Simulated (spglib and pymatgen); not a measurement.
## Ge₂Mo structure problem

```cif
data_Ge8Mo4
_chemical_formula_sum 'Ge8 Mo4'
_space_group_name_H-M_alt 'Pnma'
_space_group_IT_number 62
_space_group_name_Hall '-P 2ac 2n'
_cell_length_a 6.35036
_cell_length_b 3.46229
_cell_length_c 8.58006
_cell_angle_alpha 90.000
_cell_angle_beta 90.000
_cell_angle_gamma 90.000
loop_
_atom_site_label
_atom_site_type_symbol
_atom_site_symmetry_multiplicity
_atom_site_Wyckoff_symbol
_atom_site_fract_x
_atom_site_fract_y
_atom_site_fract_z
_atom_site_occupancy
Ge1 Ge 4 c 0.43658 0.25000 0.13143 1
Ge2 Ge 4 c 0.13528 0.75000 0.04036 1
Mo1 Mo 4 c 0.24989 0.75000 0.32907 1
```

Question: List the strongest reflections for Co Kα radiation (λ = 1.79026 Å).

Answer: Simulated powder pattern, Co Kα, λ = 1.79026 Å (kinematic, ideal powder, no thermal factors, no anomalous dispersion; the 30 strongest lines at most, above 1 %, up to 2θ = 90°):

| 2θ (°) | I/Imax (%) | hkl |
|---|---|---|
| 29.17 | 5.9 | (102) |
| 32.38 | 17 | (011) |
| 32.75 | 10 | (200) |
| 40.15 | 31 | (103) |
| 41.06 | 5.9 | (202) |
| 42.31 | 57 | (112) |
| 44.98 | 46 | (210) |
| 46.72 | 80 | (211) |
| 49.33 | 5.8 | (004) |
| 50.90 | 100 | (113) |
| 51.64 | 12 | (301) |
| 51.66 | 14 | (212) |
| 52.27 | 31 | (104) |
| 56.27 | 42 | (302) |
| 60.86 | 3.5 | (311) |
| 62.27 | 33 | (020) |
| 69.98 | 2.8 | (401) |
| 72.73 | 9.2 | (205) |
| 72.90 | 2.8 | (304) |
| 73.91 | 8.8 | (402) |
| 76.73 | 9.7 | (123) |
| 77.51 | 3.9 | (006) |
| 77.95 | 5.2 | (411) |
| 80.61 | 13 | (215) |
| 80.77 | 3.4 | (314) |
| 85.07 | 5.8 | (321) |
| 85.57 | 16 | (124) |
| 86.71 | 3.1 | (206) |
| 88.02 | 2.8 | (413) |
| 88.82 | 25 | (322) |

Structure: Materials Project mp-13688, relaxed with DFT. Worked out with spglib and pymatgen to 0.01 Å.
